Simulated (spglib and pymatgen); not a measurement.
```
CELL_PARAMETERS angstrom
      5.34872     0.00000     0.00000
      0.00000     8.18198     0.00000
     -5.22906     0.00000     6.78127
ATOMIC_POSITIONS crystal
  Sr 0.97042 0.30749 0.66997
  Sr 0.02958 0.69251 0.33003
  Sr 0.02958 0.80749 0.83003
  Sr 0.97042 0.19251 0.16997
  Be 0.56927 0.95373 0.31545
  Be 0.43073 0.04627 0.68455
  Be 0.43073 0.45373 0.18455
  Be 0.56927 0.54627 0.81545
  F  0.79020 0.08814 0.82287
  F  0.20980 0.91186 0.17713
  F  0.20980 0.58814 0.67713
  F  0.79020 0.41186 0.32287
  F  0.58914 0.37764 0.90242
  F  0.41086 0.62236 0.09758
  F  0.41086 0.87764 0.59758
  F  0.58914 0.12236 0.40242
  F  0.23998 0.18246 0.53057
  F  0.76002 0.81754 0.46943
  F  0.76002 0.68246 0.96943
  F  0.23998 0.31754 0.03057
  F  0.29760 0.04184 0.80290
  F  0.70240 0.95816 0.19710
  F  0.70240 0.54184 0.69710
  F  0.29760 0.45816 0.30290
```

### Question
Find the space group, the conventional cell and the occupied Wyckoff positions.

### Answer
Monoclinic, point group 2/m, Pearson symbol mP24; the primitive cell holds 24 atoms. Sites, in one of the equivalent choices of origin:

Space group P2₁/c (No. 14); a = 5.349 Å, b = 8.182 Å, c = 8.563 Å, α = 90.00°, β = 127.64°, γ = 90.00°

```csv
atom,site,symmetry,x,y,z
Sr,4e,1,0.0296,0.6925,0.3300
Be,4e,1,0.4307,0.4537,0.1845
F,4e,1,0.2098,0.9119,0.1771
F,4e,1,0.5891,0.1224,0.4024
F,4e,1,0.2400,0.3175,0.0306
F,4e,1,0.2976,0.4582,0.3029
```

Structure: Materials Project mp-9726, relaxed with DFT. (spglib and pymatgen; tolerance 0.01 Å.)
